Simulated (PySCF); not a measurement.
Gas-phase reaction: 4 CH3SiH2 = 2 Si2H6 + C4H8 (isobutene)

Method: PySCF energies plus ideal-gas RRHO corrections (1 bar). † marks an energy on the PBE0/def2-TZVP geometry and frequencies; other levels use their own. 6-31G* has spherical d functions here. Open shells (unrestricted): CH3SiH2 (multiplicity 2); the rest are closed-shell singlets. B3LYP is the form with VWN-RPA correlation. CH3SiH2: computed as isolated molecules; such fragments, hydroxides, amides, oligomers or adducts are transient or little studied in the gas. The harmonic model lacks anharmonicity and excited electronic states, which grow with temperature; levels with a mode under 35 cm⁻¹ are left out. Internal rotation in CH3SiH2, Si2H6, C4H8 (isobutene) is treated as a harmonic vibration of one conformer, which makes the entropy rough.

ΔH° and ΔS° at 298 K: B3LYP/def2-TZVP† -408 kJ, -234 J/K; BLYP/def2-TZVP† -401 kJ, -234 J/K; HF/6-31G* -300 kJ, -238 J/K.

Q: With the heat capacities included, give log10 K (1 bar) at 500, 600, 800, 1200, 2000 K from B3LYP/def2-TZVP†, BLYP/def2-TZVP†, HF/6-31G*.

A: 
| T (K) | B3LYP/def2-TZVP† | BLYP/def2-TZVP† | HF/6-31G* |
|---|---|---|---|
| 500 | 30.4 | 29.7 | 18.9 |
| 600 | 23.3 | 22.7 | 13.7 |
| 800 | 14.5 | 14.1 | 7.2 |
| 1200 | 5.8 | 5.5 | 0.8 |
| 2000 | -1.0 | -1.2 | -4.1 |
